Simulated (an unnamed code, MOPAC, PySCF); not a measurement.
Isomers of C4H8O: 1 is CCC(C)=O, 2 is CC(C)C=O; one conformer of each (the lowest of an xTB search), B3LYP-D3(BJ)/def2-TZVP minima.
Isomer 1 (charge 0, multiplicity 1, Z-matrix in Å and degrees):
```
C
H 1 1.0957
H 1 1.0963 2 104.93
C 1 1.5180 2 107.80 3 -113.98
O 4 1.2091 1 122.05 2 -128.07
C 4 1.5131 5 121.69 1 -179.71
H 6 1.0875 4 110.05 5 -7.57
H 6 1.0923 7 110.07 4 122.50
H 6 1.0934 7 109.28 8 117.16
C 1 1.5206 2 111.37 3 120.26
H 10 1.0896 1 110.89 2 -178.88
H 10 1.0901 11 107.25 1 121.27
H 10 1.0907 11 108.54 12 116.98
```
Isomer 2 (charge 0, multiplicity 1):
```xyz
13

C     -1.3070    -0.4429    -0.2583
C      0.0759     0.2078    -0.3788
C      1.1859    -0.7480     0.0737
C      0.1152     1.4541     0.4711
O      0.3054     2.5705     0.0660
H     -1.3443    -1.3604    -0.8475
H     -1.5274    -0.7051     0.7797
H     -2.0938     0.2232    -0.6152
H      0.2513     0.5179    -1.4110
H      2.1727    -0.2988    -0.0467
H      1.0623    -1.0224     1.1244
H      1.1556    -1.6661    -0.5150
H     -0.0517     1.2702     1.5577
```

No zero-point or thermal terms.

Cores are frozen in the correlated methods. Rows in 3-21G carry no dispersion term and start afresh at each structure. The state reached by PM7 isn't checked; PM7 holds dispersion and hydrogen-bond terms.

Run with the unnamed code (Gaussian orbitals); MOPAC for PM7 (differences of heats of formation); PySCF for 3-21G rows, the dispersion terms. Each number belongs to the level named beside it.

| level | electronic energy of isomer 2 less that of isomer 1 (kcal/mol) |
|---|---|
| PM7 | 8.42 |
| HF/cc-pVDZ | 8.07 |
| PBE-D3(BJ)/def2-TZVPP | 7.21 |
| BLYP-D3(BJ)/def2-TZVPP | 6.77 |
| B3LYP/3-21G | 8.31 |
| PBE0-D4/def2-TZVPP | 7.47 |
| CAM-B3LYP/def2-TZVPP | 7.69 |
| SCS-MP2/cc-pVDZ | 6.30 |
| CCSD/cc-pVDZ | ? |

**Question.** Some entries are withheld; supply them.

**Answer.** 
- CCSD/cc-pVDZ, electronic energy of isomer 2 less that of isomer 1 (kcal/mol): 6.62

The unnamed code is a first-principles code.
